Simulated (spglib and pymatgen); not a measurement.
```cif
data_F2Sb2Sr2Zn2
_chemical_formula_sum 'Sr2 Zn2 Sb2 F2'
_space_group_name_H-M_alt 'P4/nmm :1'
_space_group_IT_number 129
_space_group_name_Hall 'P 4ab 2ab -1ab'
_cell_length_a 4.35454
_cell_length_b 4.35454
_cell_length_c 9.47616
_cell_angle_alpha 90.000
_cell_angle_beta 90.000
_cell_angle_gamma 90.000
loop_
_space_group_symop_operation_xyz
  'x, y, z'
  '-y+1/2, x+1/2, z'
  '-x, -y, z'
  'y+1/2, -x+1/2, z'
  'x+1/2, -y+1/2, -z'
  '-y, -x, -z'
  '-x+1/2, y+1/2, -z'
  'y, x, -z'
  '-x+1/2, -y+1/2, -z'
  'y, -x, -z'
  'x+1/2, y+1/2, -z'
  '-y, x, -z'
  '-x, y, z'
  'y+1/2, x+1/2, z'
  'x, -y, z'
  '-y+1/2, -x+1/2, z'
loop_
_atom_site_label
_atom_site_type_symbol
_atom_site_symmetry_multiplicity
_atom_site_Wyckoff_symbol
_atom_site_fract_x
_atom_site_fract_y
_atom_site_fract_z
_atom_site_occupancy
Sr1 Sr 2 c 0.50000 0.00000 0.13990 1
Zn1 Zn 2 b 0.50000 0.50000 0.50000 1
Sb1 Sb 2 c 0.00000 0.50000 0.32098 1
F1 F 2 a 0.00000 0.00000 0.00000 1
```

Problem. Decompose the zone-centre vibrations into irreducible representations and say which are IR or Raman active.

Solution. Point group 4/mmm, 8 atoms in the primitive cell, 24 modes. Γ = 2A1g + 2B1g + 4Eg + 4A2u + 4Eu. Acoustic: A2u + Eu. IR active: 3A2u + 3Eu. Raman active: 2A1g + 2B1g + 4Eg. Silent: none. (Labels as in phonopy's character tables, standard setting.)

Problem. Can this crystal be polar, piezoelectric or chiral, and how many independent tensor components has it?

Solution. 
* **Point group**: 4/mmm
* **Centre of inversion**: yes
* **Chiral (Sohncke) group**: no
* **Spontaneous polarisation**: forbidden
* **Dielectric tensor**: 2 independent; non-zero ε11, ε22, ε33
* **Piezoelectric tensor**: all zero
* **Elastic tensor**: 6 independent; non-zero C11, C12, C13, C22, C23, C33, C44, C55, C66

(Cartesian frame: a along x, b in the xy plane; Voigt indices.)

Structure: Materials Project mp-1078903, relaxed with DFT. Worked out with spglib and pymatgen to 0.01 Å.
